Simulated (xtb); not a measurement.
BCl2H3O2Si, SMILES [SiH](B(O)O)(Cl)Cl. All values are semi-empirical tight-binding results from xtb (GFN2-xTB unless named), good for trends rather than for accurate numbers. Geometry optimised at GFN2-xTB. The structure was generated by enumeration, and PubChem lists no compound with its InChIKey, so it may never have been made. The values are those of a single conformer.

Optimised geometry:

```xyz
9

Si    -0.3490    -0.1480     0.4795
Cl    -1.2541     1.6612     0.2258
Cl    -1.3288    -1.4859    -0.6879
B      1.5885    -0.0474     0.0806
O      2.5830     0.0415     1.0025
O      1.9559    -0.0671    -1.2108
H     -0.7129    -0.5202     1.8576
H      2.3565     0.0634     1.9300
H      2.8987    -0.0099    -1.3818
```

Computed properties:
The orbital gap is 4.40 eV and the dipole moment comes out as 4.16 D. The zero-point energy comes out as 27.5 kcal/mol, the G − E(el) at 298.15 K (modified RRHO) is 5.7 kcal/mol and the static polarisability (D4 model) comes out as 77.3 bohr³. The solvation energy, GFN2-xTB/ALPB(water) is -10.0 kcal/mol and the solvation energy, GFN2-xTB/ALPB(benzene) is -6.4 kcal/mol.

Computed atomic charges and the Wiberg bond orders between heavy atoms:
charges (e) Si1 0.48, Cl2 -0.24, Cl3 -0.23, B4 0.37, O5 -0.48, O6 -0.45, H7 -0.07, H8 0.30, H9 0.32. Bond orders Si1–Cl2 1.10, Si1–Cl3 1.12, Si1–B4 0.81, B4–O5 1.20, B4–O6 1.26.
